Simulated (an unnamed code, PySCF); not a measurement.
Reaction (SMILES): C=CC[O-] -> C[CH-]C=O
Geometries: B3LYP-D3(BJ)/def2-TZVP minima from the unnamed code, one conformer each, not searched for the lowest.

Property: isomerisation energy (enthalpy at 298 K, with B3LYP-D3(BJ) rigid-rotor harmonic-oscillator terms from PySCF), in kcal/mol. Correlated levels leave the core frozen unless marked. Spin-orbit coupling is left out. Non-relativistic. Anions need diffuse functions: aug- sets have them; def2-D sets add few; the other sets have none. CBS marks a two-point X^-3 extrapolation of the correlation energy; Hartree-Fock from the larger set. The bracket is a focal-point correction in the basis named.

| level | program | isomerisation energy (kcal/mol) | minus last row |
|---|---|---|---|
| HF-D3(BJ)/def2-TZVPD | PySCF + dftd3 | -23.5 | 0.0 |
| revPBE-D3(BJ)/def2-TZVPD | unnamed code + dftd3 | -23.5 | 0.0 |
| revPBE-D4/def2-TZVPD | unnamed code + dftd4 | -23.5 | 0.0 |
| r2SCAN/def2-TZVPD | unnamed code | -24.6 | -1.1 |
| HSE06-D4/def2-TZVPD | unnamed code + dftd4 | -25.0 | -1.5 |
| LC-wPBE-D3(BJ)/def2-TZVPD | unnamed code + dftd3 | -25.7 | -2.2 |
| MP2/aug-cc-pVTZ | unnamed code | -25.1 | -1.6 |
| SCS-MP2/6-31G* | unnamed code | -29.1 | -5.6 |
| CCSD/cc-pVDZ | unnamed code | -30.0 | -6.5 |
| RI-MP2/CBS(aug-cc-pVTZ,aug-cc-pVQZ)+[CCSD(T)-MP2]/aug-cc-pVTZ | unnamed code | -23.5 | 0.0 |
